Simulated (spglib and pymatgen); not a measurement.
An unreduced description of a crystal follows.

```
CELL_PARAMETERS angstrom
     -3.32848     3.82920     2.94771
     -5.85403    -2.55030    -3.29728
      5.36173    -1.34841     1.96576
ATOMIC_POSITIONS crystal
  Ce 0.10750 0.41010 0.67107
  Pt 0.60750 0.41010 0.67107
  Pt 0.10750 0.41010 0.17107
  Pt 0.60750 0.41010 0.17107
```

Problem. Reduce this cell to its standard setting and name the space group.

Solution. Cubic, point group m-3m, Pearson symbol cP4, Cu3Au type structure; the primitive cell holds 4 atoms. Sites, in one of the equivalent choices of origin:

Space group Pm-3m (No. 221); a = b = c = 4.1491 Å, α = β = γ = 90.00°

```tsv
atom	site	symmetry	x	y	z
Ce	1a	m-3m	0.0000	0.0000	0.0000
Pt	3c	4/mm.m	0.0000	0.5000	0.5000
```

Coordinates from mp-11318 of the Materials Project (computed, not measured). Analysis: spglib and pymatgen, 0.01 Å.
